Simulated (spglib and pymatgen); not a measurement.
## Ti4Pb2O9F2: a form to analyse

```yaml
crystal:
  lattice:
    - [7.51187, -1.92173, 0.00000]
    - [7.51187, 1.92173, 0.00000]
    - [-7.22926, 0.00000, 7.60951]
  atoms:
    - { symbol: Ti, position: [0.34200, 0.34200, 0.77320] }
    - { symbol: Ti, position: [0.65800, 0.65800, 0.22680] }
    - { symbol: Ti, position: [0.37860, 0.37860, 0.45300] }
    - { symbol: Ti, position: [0.62140, 0.62140, 0.54700] }
    - { symbol: Pb, position: [0.91530, 0.91530, 0.16370] }
    - { symbol: Pb, position: [0.08470, 0.08470, 0.83630] }
    - { symbol: O, position: [0.80190, 0.80190, 0.75490] }
    - { symbol: O, position: [0.19810, 0.19810, 0.24510] }
    - { symbol: O, position: [0.14830, 0.14830, 0.56800] }
    - { symbol: O, position: [0.85170, 0.85170, 0.43200] }
    - { symbol: O, position: [0.50000, 0.50000, 0.00000] }
    - { symbol: O, position: [0.56280, 0.56280, 0.66160] }
    - { symbol: O, position: [0.43720, 0.43720, 0.33840] }
    - { symbol: O, position: [0.38450, 0.38450, 0.65210] }
    - { symbol: O, position: [0.61550, 0.61550, 0.34790] }
    - { symbol: F, position: [0.28770, 0.28770, 0.93820] }
    - { symbol: F, position: [0.71230, 0.71230, 0.06180] }
```

Task: Give the reciprocal lattice vectors (with 2π) and the volume of the Brillouin zone.

Result: rows in 1/Å:
```
 0.4182  -1.6348   0.3973
 0.4182   1.6348   0.3973
 0.0000   0.0000   0.8257
```

Zone volume 1.129 Å⁻³.

Task: How many irreducible k-points remain of a Γ-centred 6×6×3 mesh, with time reversal?

Result: 34 of 108.

Structure: Materials Project mp-1105287, relaxed with DFT. By spglib and pymatgen, symprec 0.01 Å.
